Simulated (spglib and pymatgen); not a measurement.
```
CELL_PARAMETERS angstrom
      2.08515     1.20386    16.87791
     -2.08515     1.20386    16.87791
      0.00000    -2.40772    16.87791
ATOMIC_POSITIONS crystal
  Dy 0.56584 0.56584 0.56584
  Dy 0.43416 0.43416 0.43416
  Al 0.94956 0.94956 0.94956
  Al 0.05044 0.05044 0.05044
  Al 0.31747 0.31747 0.31747
  Al 0.68253 0.68253 0.68253
  Al 0.81480 0.81480 0.81480
  Al 0.18520 0.18520 0.18520
  Si 0.26568 0.26568 0.26568
  Si 0.73432 0.73432 0.73432
  Si 0.13504 0.13504 0.13504
  Si 0.86496 0.86496 0.86496
  Pt 0.00000 0.00000 0.00000
```

**Question.** Give the reciprocal lattice vectors (with 2π) and the volume of the Brillouin zone.

**Answer.** rows in 1/Å:
```
 1.5067   0.8699   0.1241
-1.5067   0.8699   0.1241
 0.0000  -1.7397   0.1241
```

Zone volume 0.9758 Å⁻³.

**Question.** How many irreducible k-points remain of a Γ-centred 6×6×6 mesh, with time reversal?

**Answer.** 32 of 216.

Coordinates from mp-11630 of the Materials Project (computed, not measured). By spglib and pymatgen, symprec 0.01 Å.
